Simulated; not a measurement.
# Worked example: self-consistent single point of ZnPS3 (C2/m, 10 atoms in the cell) in the unnamed code

Level of theory: PBE0, default PAW files made with PBE (plane waves; the unnamed code).

Input:

Input for the unnamed code:
```yaml
# ZnPS3
crystal:
  lattice:
    - [2.993068, -5.183779, 0.000000]
    - [2.993068, 5.183779, 0.000000]
    - [-1.977452, 0.000000, 7.195082]
  atoms:
    - { symbol: Zn, position: [0.666960, 0.333040, 0.000000] }
    - { symbol: Zn, position: [0.333040, 0.666960, 0.000000] }
    - { symbol: P, position: [0.949280, 0.949280, 0.846980] }
    - { symbol: P, position: [0.050720, 0.050720, 0.153020] }
    - { symbol: S, position: [0.597110, 0.926030, 0.776200] }
    - { symbol: S, position: [0.402890, 0.073970, 0.223800] }
    - { symbol: S, position: [0.073970, 0.402890, 0.223800] }
    - { symbol: S, position: [0.926030, 0.597110, 0.776200] }
    - { symbol: S, position: [0.745030, 0.745030, 0.223600] }
    - { symbol: S, position: [0.254970, 0.254970, 0.776400] }
basis:
  ecutwfc: 30.9 Ry
kpoints:
  mp_grid: { grid: [3, 3, 2] }
hamiltonian:
  xc: pbe0
  pseudopotentials: { kind: paw }
scf:
  occupations: { method: fermi_dirac, width: 0.0037 Ry }
output:
  forces: true
  eigenvalues: true
  stress: true
```

Log, with long lists cut:

```
WARN output.stress: scf.convergence.dr2_threshold = 1e-7 eV (the SCF's general default) is looser than the 1e-9 eV advised for a printed stress (1e-10 eV for …
WARN output.stress: scf.exx.energy_threshold = 1e-6 eV is looser than the 1e-7 eV advised for a stress under a hybrid functional (1e-8 eV for each atom of the …
WARN dft: RAYON_NUM_THREADS=1 ignored (pool sized by the plan → 1); use --threads N
Pseudopotentials: kind: paw
Pseudopotential: Zn, paw, valence charge 12
Pseudopotential: P, paw, valence charge 5
Pseudopotential: S, paw, valence charge 6
Crystal: 10 atoms, lattice volume = 223.269 Å³
Basis set: ecut = 420.4159175005146 eV, 4333 PW (Γ), exchange–correlation on 90×90×100 points (8 copies of the dense FFT grid, shifted against one another)
Bands: 45, of which v1, the nominal top of the filled ones, is band 35 counted from 1 (34 counted from 0)
Symmetry: 4 space group operations
Space group: C2/m (ITA 12), of the structure as read, at distance tolerance 6.1e-5 Å
k-points: 8 of 18
PAW frozen core: Zn, regenerated for the run's functional, and the local potential with it
PAW frozen core: P, regenerated for the run's functional, and the local potential with it
PAW frozen core: S, regenerated for the run's functional, and the local potential with it
Initial density: superposition of atomic densities (neutral atoms: chi_scale 0, normalization atom), corrected by the library's trained network
Initial wavefunctions: pseudopotential atomic-orbital guess
Eigensolver: davidson
Functional: x = pbe(κ = 0.804, μ = 0.2195149727645171), c = pbe(β = 0.06672455060314922), warm-up for x = 0.75 pbe(κ = 0.804, μ = 0.2195149727645171) + 0.25 exact, c = pbe(β = 0.06672455060314922)
   [... inner SCF lines left out ...]
SCF 1 stopped early in 3 iterations: F = -13565.888071 eV  dr2 = 3.64e-4
Functional: x = 0.75 pbe(κ = 0.804, μ = 0.2195149727645171) + 0.25 exact, c = pbe(β = 0.06672455060314922)
Exchange kernel: α = 0.2500, full range, Wigner–Seitz truncation, v(0) = 8717.8980 eV·Å³, q-mesh 3×3×2, nearest image of the exchange supercell L = 14.92 Å, …
SCF 2 stopped early in 7 iterations: F = -13572.013316 eV  dr2 = 1.09e-5
hybrid outer 1: dexx = +6.108e-2 eV, tail = 1.12e-4 eV
Exchange kernel: α = 0.2500, full range, Wigner–Seitz truncation, v(0) = 8717.8980 eV·Å³, q-mesh 3×3×2, nearest image of the exchange supercell L = 14.92 Å, …
SCF 3 converged in 6 iterations: F = -13572.012015 eV  dr2 = 6.37e-10
hybrid outer 2: dexx = +4.266e-6 eV, tail = 4.86e-8 eV, Δε = 3.76e-3 eV (about 9.94e-5 eV left of the loop's levels), ΔF = 3.53e-3 eV/Å (tail 5.65e-4)
hybrid SCF converged: 2 outer / 13 inner (+3 warm-up), last move |dexx| = 4.27e-6 eV, tail = 4.86e-8 eV
Stability not checked (fock_operator)
Free energy (F): -13572.012015 eV
Frozen-core exchange: fock
Harris-Foulkes:  -13572.012015 eV  (|F-HF|=2.55e-11)
Internal energy: -13572.012015 eV  (E = F + TS)
E sigma→0 (E₀):  -13572.012015 eV
Fermi energy:    5.282355 eV
--- Per-component energies (eV) ---
  E_band       = -244.767236
  E_kinetic    = 1045.239749
  E_local      = -6579.980809  (includes V_loc(G=0)·N_el)
  E_nonlocal   = 1479.458656
  E_hartree    = 2782.613780
  E_xc         = -753.352375
  E_vxc        = -579.502924  (∫ρ·V_xc dr)
  E_exx        = -196.846583  (= α·E_x^exact, valence–valence)
  E_paw        = -8444.179272  (= ΣΔE_a)
  E_vpaw       = -781.516116  (= ΣTr[D̂ρ^β])
  E_aug_tail   = -0.000738  (compensation charges beyond the density's cutoff)
  E_ewald      = -2905.457480
  E_core_change = 0.493054  (= ΣΔE_core)
  E_smearing   = -0.000000  (= −TS)
  E_closure    = 0.000003  (closes the sum)
  Σ components = -13572.012015   (vs F -13572.012015, Δ=-1.82e-12)
--- Forces (eV/Å), atoms counted from 1 ---
  atom   1  Zn    -0.00000000    -0.00134390     0.00000000
  atom   2  Zn     0.00000000     0.00134390    -0.00000000
  atom   3  P      0.00099825     0.00000000     0.15831520
  atom   4  P     -0.00099825    -0.00000000    -0.15831520
  atom   5  S      0.07218782    -0.12491367     0.08980518
  atom   6  S     -0.07218782     0.12491367    -0.08980518
  atom   7  S     -0.07218782    -0.12491367    -0.08980518
  atom   8  S      0.07218782     0.12491367     0.08980518
  atom   9  S      0.14897574    -0.00000000    -0.08398870
  atom  10  S     -0.14897574     0.00000000     0.08398870
  max |Σ_I F_I| component: 5.55e-17 eV/Å
--- Stress (GPa, compression-positive) ---
       -0.777431      -0.000000      -0.004049
       -0.000000      -0.760835      -0.000000
       -0.004050      -0.000000      -0.812752
  P = ⅓ Tr σ = -0.7837 GPa (-7.837 kbar)
  The stress holds the Pulay correction. Without it, at fixed plane waves, as pw.x and ABINIT print it: P = -0.8321 GPa
--- Band table (eV; the first three rows and the last of 8) ---
  k-point 0: bands = ["-14.0441", "-12.6729", "-10.4522", "-10.4498", "-10.1855", "-10.1837", "-7.5910", "-5.3991", "-4.8379", "-4.8348", "-4.7085", "-4.7079", "-4.6325", "-4.5630", "-4.5624", "-4.5299", "-4.5296", "-4.5219", "-3.7282", "-2.1766", [...]
  k-point 1: bands = ["-14.0261", "-12.7093", "-10.4523", "-10.4497", "-10.1855", "-10.1836", "-7.5426", "-5.4354", "-4.8372", "-4.8356", "-4.7084", "-4.7079", "-4.6245", "-4.5627", "-4.5627", "-4.5301", "-4.5296", "-4.5218", "-3.6251", "-2.1752", [...]
  k-point 2: bands = ["-13.8846", "-12.5371", "-10.9628", "-10.5552", "-10.4123", "-10.3209", "-7.0078", "-5.5281", "-4.7449", "-4.7398", "-4.7056", "-4.6526", "-4.6290", "-4.5551", "-4.5313", "-4.5131", "-4.4987", "-4.2192", "-3.4147", "-2.5337", [...]
  k-point 7: bands = ["-13.8709", "-12.5642", "-10.9458", "-10.5579", "-10.4298", "-10.3213", "-6.9757", "-5.5278", "-4.7427", "-4.7410", "-4.7029", "-4.6490", "-4.6288", "-4.5554", "-4.5311", "-4.5142", "-4.4990", "-4.2334", "-3.3542", "-2.5281", [...]
```

The run converged, with 16 iterations in all over 3 SCF loops.

The starting cell comes from a database of computed structures (which also holds hypothetical and non-ambient phases and stackings), without a prior relaxation at this level. Its lattice was rescaled by a random factor within 2.5 % of one. The unnamed code's pressure includes its estimate of the finite-basis (Pulay) stress.

Cost on one core of a shared machine: roughly 2 min.
